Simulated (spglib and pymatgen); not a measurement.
Ba2Mn2Se2OF2: a form to analyse

An unreduced description of a crystal follows.

```
Ba2Mn2Se2OF2
1.0
   -5.67411     8.16449     3.26792
    3.60556     1.92373    -1.40171
    3.63709    -6.98677    -6.89133
Ba F Mn O Se
2 2 2 1 2
Direct
  0.79850   0.93924   0.29428
  0.45576   0.59650   0.63702
  0.37713   0.01787   0.71565
  0.87713   0.51787   0.21565
  0.12713   0.76787   0.96565
  0.62713   0.26787   0.46565
  0.62713   0.76787   0.46565
  0.22061   0.36135   0.87217
  0.03365   0.17439   0.05913
```

Question: Find the space group, the conventional cell and the occupied Wyckoff positions.

Answer: Tetragonal, point group 4/mmm, Pearson symbol tI18; the primitive cell holds 9 atoms. Sites, in one of the equivalent choices of origin:

Space group I4/mmm (No. 139); a = b = 4.320 Å, c = 20.020 Å, α = β = γ = 90.00°

| atom | site | symmetry | x | y | z |
|---|---|---|---|---|---|
| Ba | 4e | 4mm | 0.0000 | 0.0000 | 0.1714 |
| Mn | 4c | mmm. | 0.0000 | 0.5000 | 0.0000 |
| Se | 4e | 4mm | 0.0000 | 0.0000 | 0.4065 |
| O | 2a | 4/mmm | 0.0000 | 0.0000 | 0.0000 |
| F | 4d | -4m2 | 0.0000 | 0.5000 | 0.2500 |

Coordinates from mp-1080029 of the Materials Project (computed, not measured). By spglib and pymatgen, symprec 0.01 Å.
